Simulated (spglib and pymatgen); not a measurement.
Sr$_{2}$NbFeO$_{6}$: cubic, a = 8.0470 Å, b = 8.0470 Å, c = 8.0470 Å, α = 90.00°, β = 90.00°, γ = 90.00°.

### Question
Give the spacings of the planes (0 2 -1) and (311) and the angle between them.

### Answer
d(0 2 -1) = 3.599 Å, d(311) = 2.426 Å, angle between normals 82.3°; both lie in the zone [1 -1 -2].

### Question
Compute d for (3 2 -1) and (221) and their interplanar angle.

### Answer
d(3 2 -1) = 2.151 Å, d(221) = 2.682 Å, angle between normals 36.7°; both lie in the zone [4 -5 2].

### Question
Compute d for (312) and (-2 2 1) and their interplanar angle.

### Answer
d(312) = 2.151 Å, d(-2 2 1) = 2.682 Å, angle between normals 100.3°; both lie in the zone [-3 -7 8].

Structure: Materials Project mp-1218741, relaxed with DFT. By spglib and pymatgen, symprec 0.01 Å.
